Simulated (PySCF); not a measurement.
dichlorodifluoromethane cation (CCl₂F₂), SMILES FC(Cl)(Cl)F (connectivity only; charge and spin as stated), charge +1, multiplicity 2.

The structure is a stationary point at B3LYP-D3(BJ)/def2-SVP. The spin state was assumed, not searched.

Level of theory: PySCF 2.14.0 with TDA-PBE/def2-SVPD.

Vertical excitations. Gas-phase values at a fixed geometry.

```
state    energy (eV)  λ (nm)      f                              main pairs
-------  -----------  ------  -----  --------------------------------------
root 1          0.82    1506  0.000                       β HOMO→LUMO 100 %
root 2          1.47     841  0.000                     β HOMO−1→LUMO 100 %
root 3          2.23     555  0.000                     β HOMO−3→LUMO 100 %
root 4          3.17     391  0.052  β HOMO−2→LUMO 72 %, β HOMO−5→LUMO 24 %
root 5          3.39     366  0.000                     β HOMO−4→LUMO 100 %
root 6          3.90     318  0.000                     β HOMO−6→LUMO 100 %
root 7          4.25     292  0.095  β HOMO−5→LUMO 73 %, β HOMO−2→LUMO 18 %
root 8          5.81     213  0.000    α HOMO→LUMO 45 %, β HOMO→LUMO+1 54 %
root 9          6.20     200  0.004                      α HOMO−1→LUMO 97 %
root 10         6.32     196  0.000    α HOMO→LUMO 54 %, β HOMO→LUMO+1 44 %
```
Unrestricted roots are not spin-pure.
